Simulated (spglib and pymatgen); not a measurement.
Space group I4/mmm (No. 139); a = 7.1574 Å, b = 7.1574 Å, c = 4.0820 Å, α = 90.00°, β = 90.00°, γ = 90.00°

| atom | site | symmetry | x | y | z |
|---|---|---|---|---|---|
| Be | 8f | ..2/m | 0.2500 | 0.2500 | 0.2500 |
| Be | 8i | m2m. | 0.0000 | 0.3455 | 0.0000 |
| Be | 8j | m2m. | 0.0000 | 0.2128 | 0.5000 |
| Co | 2a | 4/mmm | 0.0000 | 0.0000 | 0.0000 |

**Question.** List all atoms of the conventional cell.

**Answer.** 26 atoms, in fractional coordinates:

```
atom       x       y       z
----  ------  ------  ------
Be    0.2500  0.2500  0.2500
Be    0.2500  0.2500  0.7500
Be    0.2500  0.7500  0.2500
Be    0.2500  0.7500  0.7500
Be    0.7500  0.2500  0.2500
Be    0.7500  0.2500  0.7500
Be    0.7500  0.7500  0.2500
Be    0.7500  0.7500  0.7500
Be    0.0000  0.3455  0.0000
Be    0.0000  0.6545  0.0000
Be    0.1545  0.5000  0.5000
Be    0.3455  0.0000  0.0000
Be    0.5000  0.1545  0.5000
Be    0.5000  0.8455  0.5000
Be    0.6545  0.0000  0.0000
Be    0.8455  0.5000  0.5000
Be    0.0000  0.2128  0.5000
Be    0.0000  0.7872  0.5000
Be    0.2128  0.0000  0.5000
Be    0.2872  0.5000  0.0000
Be    0.5000  0.2872  0.0000
Be    0.5000  0.7128  0.0000
Be    0.7128  0.5000  0.0000
Be    0.7872  0.0000  0.5000
Co    0.0000  0.0000  0.0000
Co    0.5000  0.5000  0.5000
```

Structure: Materials Project mp-1104193, relaxed with DFT. By spglib and pymatgen, symprec 0.01 Å.
